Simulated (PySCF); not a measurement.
Gas-phase reaction: B2O3 + Cl2 ⇌ 2 BOCl + O

Method: PySCF energies plus ideal-gas RRHO corrections (1 bar). 'Table' is the NASA 1993 thermochemical table (part measured, part estimated). After a fit of one offset per element over all species, the range-separated, M06-2X, PBE0/def2-QZVP and CCSD(T)/def2-TZVPP enthalpies, where run, lie to one side of the table for BOCl (-56 kJ/mol): a fault of the table's entry, another state or a shared error of the levels is possible; this was not checked at source. † marks an energy on the PBE0/def2-TZVP geometry and frequencies; other levels use their own. CCSD(T) freezes the core. Open shells (unrestricted): O (multiplicity 3, electronic degeneracy 9); the rest are closed-shell singlets. Spin-orbit splitting is ignored; it lowers the true energy and changes the entropy of O. For this reaction the table lies outside the span of B3LYP, CCSD(T), M06-2X, MP2, PBE0, r2SCAN, ωB97M-V, ωB97X-V in their largest bases here; which side is off was not settled. CCSD(T) isn't extrapolated to the basis-set limit; its ΔH°(298 K) is 270.0 kJ in def2-SVP and 310.9 kJ in def2-TZVPP. The harmonic model lacks anharmonicity and excited electronic states, which grow with temperature; levels with a mode under 35 cm⁻¹ are left out. Soft modes under 120 cm⁻¹ make the harmonic entropy rough for B2O3. The table's entry may be an old estimate for B2O3, BOCl (not checked at source).

| level | ΔH°(298 K), kJ | minus table | ΔG°(1600 K), kJ |
|---|---|---|---|
| table | 452.6 | - | 236.7 |
| CCSD(T)/def2-SVP† | 270.0 | -182.6 | 58.9 |
| PBE/def2-TZVP† | 370.2 | -82.4 | 159.2 |
| PBE0/def2-QZVP† | 339.5 | -113.1 | 128.4 |
| PBE0/def2-SVP† | 323.6 | -129.0 | 112.6 |
| PBE0/def2-TZVP | 334.7 | -117.9 | 123.6 |
